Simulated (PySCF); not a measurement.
Gas-phase reaction: CuBr + HF → CuF + HBr

Energies from PySCF, thermal terms from the rigid-rotor harmonic-oscillator model, ideal gas at 1 bar. † marks an energy on the PBE0/def2-TZVP geometry and frequencies. All species are closed-shell singlets. B3LYP is the form with VWN-RPA correlation. Br, Cu: all electrons, no relativistic terms. The harmonic model lacks anharmonicity and excited electronic states, which grow with temperature; levels with a mode under 35 cm⁻¹ are left out.

```tsv
level	ΔE electronic, kJ	ΔH°(298 K), kJ	ΔS°(298 K), J/K	ΔG°(1800 K), kJ
B3LYP/def2-TZVP†	116	109	3	104
PBE/def2-TZVP†	114	106	3	101
PBE0/def2-SVP†	126	118	3	114
r2SCAN/def2-TZVP†	119	111	3	106
ωB97X-V/def2-TZVP†	118	110	3	106
```
ΔH° is lowest at PBE/def2-TZVP† and highest at PBE0/def2-SVP†. No reference value is set beside these.
